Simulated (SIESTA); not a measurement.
Worked example: relaxation of cell and atoms of MgBr2 (P-3m1, 3 atoms in the cell) in SIESTA.

Method: SIESTA with LDA PW92, numerical atomic orbitals TZP, PseudoDojo LDA standard norm-conserving potentials (rewritten from UPF to PSML).

```
MgBr2
1.0
    3.76142     0.00000     0.00000
   -1.88071     3.25748     0.00000
    0.00000     0.00000     6.24251
Mg Br
1 2
Direct
  0.00000   0.00000   0.00000
  0.33333   0.66667   0.23348
  0.66667   0.33333   0.76652
```

Reference input (self-consistent single point, DFT, LDA PW92, numerical atomic orbitals TZP, PseudoDojo LDA standard norm-conserving potentials (rewritten from UPF to PSML)): XC.functional = LDA; XC.authors = PW92; potentials = PseudoDojo LDA standard; PAO.BasisSize = TZP; PAO.EnergyShift = 0.005 Ry; MeshCutoff = 300 Ry; kgrid.MonkhorstPack = 10 10 6; OccupationFunction = FD; ElectronicTemperature = 10 K; MaxSCFIterations = 150; SCF.Mixer.Method = Pulay; SCF.Mixer.Weight = 0.1. This run's input differs from it in these lines:

```diff
@@ -42,2 +42,7 @@
 Diag.ParallelOverK           true
+MD.TypeOfRun                 CG
+MD.Steps                     40
+MD.MaxForceTol               0.02 eV/Ang
+MD.VariableCell              true
+MD.MaxStressTol              0.05 GPa
 WriteForces                  true
```

Output (repeated stretches shortened):

```
        iscf     Eharris(eV)        E_KS(eV)     FreeEng(eV)     dDmax    Ef(eV) dHmax(eV)
   scf:    1    -2471.760504    -2474.940379    -2474.940379  1.526183 -3.853732  5.905568
   scf:    2    -2475.179790    -2475.065399    -2475.065399  0.015324 -4.215532  4.943993
   scf:    3    -2475.285318    -2475.236439    -2475.236439  0.053976 -5.598844  1.371456
   scf:    4    -2475.266892    -2475.256477    -2475.256477  0.020945 -6.186464  0.400738
   scf:    5    -2475.251386    -2475.254741    -2475.254741  0.011062 -3.368917  0.265837
   scf:    6    -2475.258775    -2475.257295    -2475.257295  0.006853 -6.418007  0.030973
   scf:    7    -2475.257345    -2475.257321    -2475.257321  0.000505 -6.415520  0.020834
   scf:    8    -2475.257349    -2475.257343    -2475.257343  0.000805 -6.410007  0.002768
   scf:    9    -2475.257343    -2475.257343    -2475.257343  0.000099 -6.410717  0.000088
   scf:   10    -2475.257343    -2475.257343    -2475.257343  0.000005 -6.410699  0.000068
SCF Convergence by DM+H criterion
max |DM_out - DM_in|         :     0.0000046376
max |H_out - H_in|      (eV) :     0.0000682010
SCF cycle converged after 10 iterations

Using DM_out to compute the final energy and forces

siesta: E_KS(eV) =            -2475.2573

siesta: E_KS - E_eggbox =     -2475.2573

siesta: Atomic forces (eV/Ang):
     1    0.000000   -0.000000   -0.000000
     2    0.000006   -0.000003    0.605011
     3   -0.000006    0.000003   -0.605011
   Tot    0.000000    0.000000   -0.000000
   Max    0.605011
   Res    0.285205    sqrt( Sum f_i^2 / 3N )
   Max    0.605011    constrained

Stress tensor Voigt[x,y,z,yz,xz,xy] (kbar):      -20.39      -20.39      -22.80        0.00       -0.00        0.00
(Free)E + p*V (eV/cell)    -2474.2454
Target enthalpy (eV/cell)    -2475.2573

   [... lines left out ...]
siesta: Pressure (static):         21.19677341  kBar
siesta: Pressure (total):         21.19677341  kBar
No target stress found, assuming hydrostatic MD.TargetPressure.
Target stress (kBar)
outcell: Cell volume (Ang**3)        :     74.2649
        iscf     Eharris(eV)        E_KS(eV)     FreeEng(eV)     dDmax    Ef(eV) dHmax(eV)
siesta: Pressure (static):         -0.13301722  kBar
siesta: Pressure (total):         -0.13301722  kBar
outcell: Cell volume (Ang**3)        :     74.2649
siesta: FreeEng =     -2475.322979
   [... lines left out ...]

              0.008
   3  7.052   1.580  -0.060   0.303   1.501   1.873   1.501  -0.095  -0.164
             -0.095   0.278   0.092   0.278   0.008   0.015   0.011   0.015

              0.008

mulliken: Qtot =       24.000

Mulliken Atomic Populations:
Atom #   charge [q] valence [e]  Species
     1     0.103271    9.896729  Mg
     2    -0.051635    7.051635  Br
     3    -0.051635    7.051635  Br
 Total     0.000000
```

The run converged. 

Summary of the result:
| Item | Value |
|---|---|
| Free energy E − TS | -2475.3230 eV |
| Top of the valence band (on the code's own zero) | -6.16 eV |
| Gap on the k-point mesh | 4.09 eV |
| Pressure | -0.01 GPa |
| Final cell | a = b = 3.7941 Å, c = 5.9571 Å, α = β = 90.00°, γ = 120.00° |
| Final volume per atom | 24.75 Å³ |
| Relaxation steps | 12 |

The starting cell comes from a database of computed structures (which also holds hypothetical and non-ambient phases and stackings), without a prior relaxation at this level. Its lattice was rescaled by a random factor within 2.5 % of one. Values carry the incompleteness of an atom-centred basis.

Cost on one core of a shared machine: roughly 2 min.
